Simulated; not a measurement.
A self-consistent single point of a (001) slab of GaN (cut from a parent of space group no. 186; 8 atoms in the cell) with the unnamed code

Method: PBE, PAW files (plane waves; the unnamed code).

Input as run:

Input for the unnamed code:
```yaml
crystal:
  lattice:
    - [3.212083, 0.000000, 0.000000]
    - [-1.606041, 2.781745, 0.000000]
    - [0.000000, 0.000000, 23.826500]
  atoms:
    - { symbol: Ga, position_ang: [0.000000, 0.000000, 14.205693] }
    - { symbol: Ga, position_ang: [0.000000, 0.000000, 8.967794] }
    - { symbol: Ga, position_ang: [1.606043, 0.927247, 11.588590] }
    - { symbol: Ga, position_ang: [-0.000001, 1.854498, 16.826489] }
    - { symbol: N, position_ang: [0.000000, 0.000000, 12.237910] }
    - { symbol: N, position_ang: [0.000000, 0.000000, 7.000011] }
    - { symbol: N, position_ang: [1.606043, 0.927247, 9.630790] }
    - { symbol: N, position_ang: [-0.000001, 1.854498, 14.868689] }
basis:
  ecutwfc: 420.0
kpoints:
  mp_grid: { grid: [6, 6, 1] }
hamiltonian:
  xc: pbe
  pseudopotentials: { paw: { folder: ./paw }, kind: paw }
scf:
  occupations: { method: cold, width: 0.05 }
output:
  forces: true
  eigenvalues: true
  stress: true
```

Output (repeated stretches shortened):

```
WARN the atoms were moved onto the symmetric positions of the space group found under crystal.symmetry.tolerance 1.0e-5 (fractional …
WARN dft: RAYON_NUM_THREADS=1 ignored (pool sized by the plan → 1); use --threads N
Pseudopotentials: kind: paw
Pseudopotential: Ga, paw, valence charge 13
Pseudopotential: N, paw, valence charge 5
Crystal: 8 atoms, lattice volume = 212.894 Å³
Basis set: ecut = 420 eV, 4207 PW (Γ), exchange–correlation on 48×48×320 points (8 copies of the dense FFT grid, shifted against one another)
Bands: 44, of which v1, the nominal top of the filled ones, is band 36 counted from 1 (35 counted from 0)
Symmetry: 6 space group operations
Space group: P3m1 (ITA 156), of the structure as read, at distance tolerance 6.0e-5 Å
k-points: 7 of 36 (time reversal used)
Initial density: superposition of atomic densities (neutral atoms: chi_scale 0, normalization atom)
Initial wavefunctions: pseudopotential atomic-orbital guess
Eigensolver: davidson
Functional: x = pbe(κ = 0.804, μ = 0.2195149727645171), c = pbe(β = 0.06672455060314922)
SCF iter   1: F=—  HF=-16672.198949 eV  |F-HF|=—  |Δ(HF+E_count)|=         —  Δρ=1.02e-1  dr2=7.32e1  ethr=3.10e-3  ⟨swp⟩=6.9  Hψ=1263  notcnv=0  defer=4
all-band conjugate gradients solve this SCF's bands
preconditioner: auto → LDOS
SCF iter   2: F=—  HF=-16694.678911 eV  |F-HF|=—  |Δ(HF+E_count)|=    2.25e1  S|Δr|=    0.00e0  Δρ=2.15e-1  dr2=2.56e2  ethr=3.10e-3  ⟨swp⟩=4.4  Hψ=817  notcnv=0  defer=20  recentre
SCF iter   3: F=—  HF=-16666.679301 eV  |F-HF|=—  |Δ(HF+E_count)|=    2.80e1  S|Δr|=    0.00e0  Δρ=4.63e-2  dr2=7.45e0  ethr=3.10e-3  ⟨swp⟩=3.3  Hψ=869  notcnv=0  defer=18
SCF iter   4: F=—  HF=-16665.283329 eV  |F-HF|=—  |Δ(HF+E_count)|=    1.40e0  S|Δr|=    0.00e0  Δρ=1.54e-2  dr2=1.72e0  ethr=3.10e-3  ⟨swp⟩=3.0  Hψ=661  notcnv=0  defer=20
SCF iter   5: F=—  HF=-16665.170948 eV  |F-HF|=—  |Δ(HF+E_count)|=   1.12e-1  S|Δr|=    0.00e0  Δρ=9.43e-3  dr2=4.25e-1  ethr=2.39e-3  ⟨swp⟩=2.3  Hψ=419  notcnv=0  defer=21
SCF iter   6: F=—  HF=-16668.868897 eV  |F-HF|=—  |Δ(HF+E_count)|=    3.70e0  S|Δr|=    0.00e0  Δρ=8.87e-2  dr2=2.51e2  ethr=5.91e-4  ⟨swp⟩=5.4  Hψ=892  notcnv=0  defer=16  recentre
SCF iter   7: F=—  HF=-16665.109873 eV  |F-HF|=—  |Δ(HF+E_count)|=    3.76e0  S|Δr|=    0.00e0  Δρ=4.16e-3  dr2=7.57e-2  ethr=5.91e-4  ⟨swp⟩=4.0  Hψ=513  notcnv=0  defer=22
SCF iter   8: F=—  HF=-16665.107394 eV  |F-HF|=—  |Δ(HF+E_count)|=   2.48e-3  S|Δr|=    0.00e0  Δρ=1.88e-3  dr2=2.81e-2  ethr=1.05e-4  ⟨swp⟩=3.3  Hψ=504  notcnv=0  defer=22
SCF iter   9: F=—  HF=-16665.106219 eV  |F-HF|=—  |Δ(HF+E_count)|=   1.18e-3  S|Δr|=    0.00e0  Δρ=1.13e-3  dr2=9.62e-3  ethr=3.90e-5  ⟨swp⟩=2.0  Hψ=395  notcnv=0  defer=22
SCF iter  10: F=—  HF=-16665.113083 eV  |F-HF|=—  |Δ(HF+E_count)|=   6.86e-3  S|Δr|=    0.00e0  Δρ=2.55e-3  dr2=4.46e-2  ethr=1.34e-5  ⟨swp⟩=3.0  Hψ=587  notcnv=0  defer=22  recentre
SCF iter  11: F=—  HF=-16665.105688 eV  |F-HF|=—  |Δ(HF+E_count)|=   7.40e-3  S|Δr|=    0.00e0  Δρ=8.75e-4  dr2=1.41e-2  ethr=1.34e-5  ⟨swp⟩=2.9  Hψ=596  notcnv=0  defer=22
SCF iter  12: F=—  HF=-16665.104958 eV  |F-HF|=—  |Δ(HF+E_count)|=   7.30e-4  S|Δr|=    0.00e0  Δρ=7.50e-4  dr2=1.27e-2  ethr=1.34e-5  ⟨swp⟩=2.0  Hψ=365  notcnv=0  defer=20
SCF iter  13: F=—  HF=-16665.104209 eV  |F-HF|=—  |Δ(HF+E_count)|=   7.49e-4  S|Δr|=    0.00e0  Δρ=5.78e-4  dr2=8.63e-3  ethr=1.34e-5  ⟨swp⟩=1.0  Hψ=288  notcnv=0  defer=20
SCF iter  14: F=—  HF=-16665.102922 eV  |F-HF|=—  |Δ(HF+E_count)|=   1.29e-3  S|Δr|=    0.00e0  Δρ=2.70e-4  dr2=1.51e-3  ethr=1.20e-5  ⟨swp⟩=2.0  Hψ=322  notcnv=0  defer=20
SCF iter  15: F=—  HF=-16665.102630 eV  |F-HF|=—  |Δ(HF+E_count)|=   2.92e-4  S|Δr|=    0.00e0  Δρ=1.11e-4  dr2=4.54e-5  ethr=2.10e-6  ⟨swp⟩=2.0  Hψ=376  notcnv=0  defer=20
SCF iter  16: F=—  HF=-16665.102567 eV  |F-HF|=—  |Δ(HF+E_count)|=   6.24e-5  S|Δr|=    0.00e0  Δρ=5.78e-5  dr2=3.62e-5  ethr=6.31e-8  ⟨swp⟩=2.7  Hψ=594  notcnv=0  defer=20
SCF iter  17: F=—  HF=-16665.102564 eV  |F-HF|=—  |Δ(HF+E_count)|=   2.66e-6  S|Δr|=    0.00e0  Δρ=2.25e-5  dr2=2.27e-6  ethr=5.03e-8  ⟨swp⟩=2.0  Hψ=363  notcnv=0  defer=20
SCF iter  18: F=—  HF=-16665.102566 eV  |F-HF|=—  |Δ(HF+E_count)|=   1.74e-6  S|Δr|=    0.00e0  Δρ=1.39e-5  dr2=4.29e-7  ethr=3.15e-9  ⟨swp⟩=2.1  Hψ=400  notcnv=0  defer=20
SCF iter  19: F=—  HF=-16665.102567 eV  |F-HF|=—  |Δ(HF+E_count)|=   7.46e-7  S|Δr|=    0.00e0  Δρ=7.90e-6  dr2=1.61e-7  ethr=5.96e-10  ⟨swp⟩=2.0  Hψ=526  notcnv=0  defer=20
SCF iter  20: F=-16665.102567 eV  HF=-16665.102567 eV  |F-HF|=6.75e-8  |Δ(HF+E_count)|=   7.65e-8  S|Δr|=    0.00e0  Δρ=3.88e-6  dr2=3.70e-8  ethr=1.39e-10  ⟨swp⟩=14.9  Hψ=1671  notcnv=0
SCF 1 converged in 20 iterations: F = -16665.102567 eV  dr2 = 3.70e-8
SCF converged after 20 iterations
Stability not checked (fill_not_monotonic)
Free energy (F): -16665.102567 eV
Harris-Foulkes:  -16665.102567 eV  (|F-HF|=6.75e-8)
Internal energy: -16665.098371 eV  (E = F + TS)
E sigma→0 (E₀):  -16665.101168 eV
Entropy (-TS):   -0.004197 eV (-0.525 meV/atom)
Fermi energy:    0.938195 eV
--- Per-component energies (eV) ---
  E_band       = -697.376217
  E_kinetic    = 943.968673
  E_local      = -69652.493585  (includes V_loc(G=0)·N_el)
  E_nonlocal   = -224.134074
  E_hartree    = 35235.435903
  E_xc         = -483.275350
  E_vxc        = -514.970314  (∫ρ·V_xc dr)
  E_paw        = -8484.308845  (= ΣΔE_a)
  E_vpaw       = -1720.623939  (= ΣTr[D̂ρ^β])
  E_aug_tail   = 0.002872  (compensation charges beyond the density's cutoff)
  E_ewald      = 25999.706035
  E_smearing   = -0.004197  (= −TS)
  E_closure    = 0.000000  (closes the sum)
  Σ components = -16665.102567   (vs F -16665.102567, Δ=0.00e0)
--- Forces (eV/Å), atoms counted from 1 ---
  atom   1  Ga     0.00000000     0.00000000    -0.36501827
  atom   2  Ga     0.00000000    -0.00000000    -0.75421006
  atom   3  Ga     0.00000000     0.00000000    -0.50067781
  atom   4  Ga     0.00000000     0.00000000     0.39599347
  atom   5  N      0.00000000     0.00000000     0.61654611
  atom   6  N     -0.00000000    -0.00000000     0.21616640
  atom   7  N      0.00000000    -0.00000000     0.61021469
  atom   8  N      0.00000000     0.00000000    -0.21906551
  max |Σ_I F_I| component: 5.10e-5 eV/Å
--- Stress (GPa, compression-positive) ---
       -1.547931      -0.000000      -0.000000
       -0.000000      -1.547931      -0.000000
       -0.000000      -0.000000       0.386341
  P = ⅓ Tr σ = -0.9032 GPa (-9.032 kbar)
  The stress holds the Pulay correction. Without it, at fixed plane waves, as pw.x and ABINIT print it: P = -1.0240 GPa
--- Band table (eV; the first three rows and the last of 7) ---
  k-point 0: bands = ["-15.7863", "-15.2873", "-14.6304", "-14.0682", "-14.0682", "-13.9378", "-13.9113", "-13.9113", "-13.7381", "-13.7381", "-13.5187", "-13.5187", "-13.3360", "-13.2507", "-13.2507", "-13.0244", "-13.0140", "-13.0140", "-12.5812", [...]
  k-point 1: bands = ["-15.6067", "-15.1576", "-14.5138", "-14.0768", "-14.0395", "-13.9338", "-13.9117", "-13.9082", "-13.6996", "-13.6813", "-13.5437", "-13.5177", "-13.2625", "-13.2082", "-13.1563", "-13.0376", "-13.0148", "-12.9637", "-12.5773", [...]
  k-point 2: bands = ["-15.3399", "-14.9385", "-14.3131", "-14.0991", "-13.9811", "-13.9601", "-13.9166", "-13.8938", "-13.6330", "-13.6158", "-13.5239", "-13.4995", "-13.1352", "-13.1308", "-13.0019", "-13.0002", "-12.8724", "-12.7379", "-12.4695", [...]
  k-point 6: bands = ["-15.2180", "-14.8174", "-14.2000", "-14.0241", "-14.0216", "-13.9598", "-13.9466", "-13.8638", "-13.6443", "-13.5685", "-13.5378", "-13.4897", "-13.1512", "-13.0727", "-13.0403", "-12.9403", "-12.8327", "-12.4803", "-12.3911", [...]
```

The run converged in 20 iterations.

The starting cell was generated: these elements placed on a structure prototype, without a prior relaxation; it need not be a known phase or ordering of this composition. The slab is cut from that crystal, and its faces are unrelaxed. Its lattice was rescaled in the plane by a random factor within 2.5 % of one. Spin polarisation is off, though cut faces can carry moments; the slab shows no gap. The two faces of this cut differ, and no dipole correction was used.
